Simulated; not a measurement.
B(CF3)(H)(Me) (C2H4BF3), SMILES B(C(F)(F)F)C.

Geometry optimised at r2SCAN-D4/def2-SVP. The structure was generated by enumeration, and PubChem lists no compound with its InChIKey, so it may never have been made.

Two levels are set side by side: PBE/def2-SVPD and CAM-B3LYP/def2-SVPD. Energy differences of separate SCF runs at the same geometry; the states with an electron removed or added have multiplicity 2 and 2. Differences are taken from unrounded values.

| quantity | CAM-B3LYP |
|---|---|
| vertical ionisation energy (eV) | 12.34 |
| vertical singlet–triplet gap (eV) | 5.51 |

**Question.** What does PBE give, and how far is it from CAM-B3LYP? (Estimate from the structure and the level; the computed values follow.)

**Answer.** 
```
quantity                             PBE  PBE minus CAM-B3LYP
---------------------------------  -----  -------------------
vertical ionisation energy (eV)    11.41                -0.93
vertical singlet–triplet gap (eV)   4.74                -0.77
```
